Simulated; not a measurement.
## Step by step: energy of one form of Ir over another

We look at the energy of one form of Ir over another. The value is E(A) − E(B), in meV per atom.

A: Ir (hcp, P6₃/mmc), 2 atoms in the cell; this is a structure built by hand that this text hasn't matched to a measured one; spin state with PBE: run without spin.
```yaml
crystal:
  lattice:
    - [2.74903, 0.00000, 0.00000]
    - [-1.37451, 2.38073, 0.00000]
    - [0.00000, 0.00000, 4.45523]
  atoms:
    - { symbol: Ir, position: [0.33333, 0.66667, 0.75000] }
    - { symbol: Ir, position: [0.66667, 0.33333, 0.25000] }
```

B: Ir (fcc, Fm-3m), 1 atom in the cell; spin state with PBE: run without spin. Conventional cell: a = 3.871 Å, b = 3.871 Å, c = 3.871 Å, α = 90.00°, β = 90.00°, γ = 90.00°.

Setting: static, neutral cells (PAW) whose structures rest at the PBE level. The program runs with its default PAW set. Other levels take these structures. The lattices are those relaxed with PBE, so at other levels the solids can be strained. A dispersion term (D3(BJ), or D4 for r2SCAN) was computed beside these levels and is taken off wherever the name lacks it. Spin-orbit coupling is left out. No phonons were computed, so the higher form may be unstable once its symmetry is let go.

Total energies of the cells in eV, at zero smearing width. They compare only within one column; the weights balance every element.

```json
[
 {"cell": "A: Ir (hcp)", "atoms": "2", "weight": "+1", "r2SCAN": "-23897.25047"},
 {"cell": "B: Ir (fcc)", "atoms": "1", "weight": "−2", "r2SCAN": "-11948.71723"}
]
```

r2SCAN: (-23897.25047) − 2 × (-11948.71723) = 0.184 eV; dividing by 2 atoms gives 92 meV/atom.

What follows from the r2SCAN value: Against the thermal energy at 300 K, k_BT = 25.9 meV, the difference of 92.0 meV per atom is 3.6 k_BT. To turn the order at 1000 K, where k_BT = 86.2 meV, the higher one would need 1.1 k_B per atom more entropy.
